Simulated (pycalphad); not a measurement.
## Phase fractions of Al-0.45Li-5.08Mg (at.%)

CALPHAD calculation (pycalphad, COST 507 light-alloy database (1999)), 1 atm. The data set is of 1999 and partly superseded. Amounts are mole fractions of atoms. Kinetics are ignored, which matters at the lower temperatures.

| T (K) | LIQUID | FCC_A1 | ALMG_BETA |
|---|---|---|---|
| 940 | 1.000 | - | - |
| 900 | ___ | ___ | - |
| 860 | 0.011 | 0.989 | - |
| 820 | - | 1.000 | - |
| 540 | - | 1.000 | - |
| 500 | - | 0.987 | 0.013 |
| 460 | - | ___ | ___ |
| 420 | - | 0.925 | 0.075 |
| 380 | - | 0.905 | 0.095 |

Task: Complete the blanks.

Result: 
- 900, LIQUID: 0.562
- 900, FCC_A1: 0.438
- 460, FCC_A1: 0.952
- 460, ALMG_BETA: 0.048

Database names, with the compositions (at.%) that they take in these runs: ALMG_BETA: Al 61 Mg 39. FCC_A1 is fcc.
